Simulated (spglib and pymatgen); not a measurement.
# NaFeP₂O₇: one structure

```xyz
22
Lattice="4.9052 0.0000 0.0000 0.0000 8.2568 0.0000 -2.1088 0.0000 6.8512" Properties=species:S:1:pos:R:3 pbc="T T T"
Na     3.2348     0.6994     1.7998
Na    -0.4384     4.8278     5.0514
Fe    -0.4750     0.0074     5.0349
Fe     3.2715     4.1359     1.8162
P      1.9544     6.6567     3.4530
P      0.8421     2.5282     3.3982
P      1.9025     1.9371     6.0791
P      0.8940     6.0655     0.7721
O      4.3796     5.7030     1.1818
O     -1.5831     1.5746     5.6694
O      3.9768     2.7784     0.5015
O     -1.1804     6.9068     6.3497
O      2.9778     7.7499     3.7455
O     -0.1814     3.6215     3.1056
O      2.5602     5.2505     3.4085
O      0.2363     1.1221     3.4427
O      2.0822     2.5869     2.5103
O      0.7143     6.7153     4.3409
O      1.8101     4.8344     0.6262
O      0.9864     0.7060     6.2250
O      1.5185     7.0414     1.9176
O      1.2779     2.9130     4.9335
```

**Question.** Reduce this cell to its standard setting and name the space group.

**Answer.** Monoclinic, point group 2, Pearson symbol mP22; the primitive cell holds 22 atoms. Sites, in one of the equivalent choices of origin:

Space group P2₁ (No. 4); a = 4.9052 Å, b = 8.2568 Å, c = 7.1684 Å, α = γ = 90.00°, β = 107.11°

```csv
atom,site,symmetry,x,y,z
Na,2a,1,0.7724,0.0847,0.2627
Fe,2a,1,0.2191,0.0009,0.7349
P,2a,1,0.3849,0.3062,0.4960
P,2a,1,0.2307,0.7346,0.1127
O,2a,1,0.0330,0.1907,0.8275
O,2a,1,0.8422,0.3365,0.0732
O,2a,1,0.1579,0.4386,0.4533
O,2a,1,0.2642,0.1359,0.5025
O,2a,1,0.5820,0.3133,0.3664
O,2a,1,0.4083,0.5855,0.0914
O,2a,1,0.4299,0.8528,0.2799
```

Coordinates from mp-752506 of the Materials Project (computed, not measured). (spglib and pymatgen; tolerance 0.01 Å.)
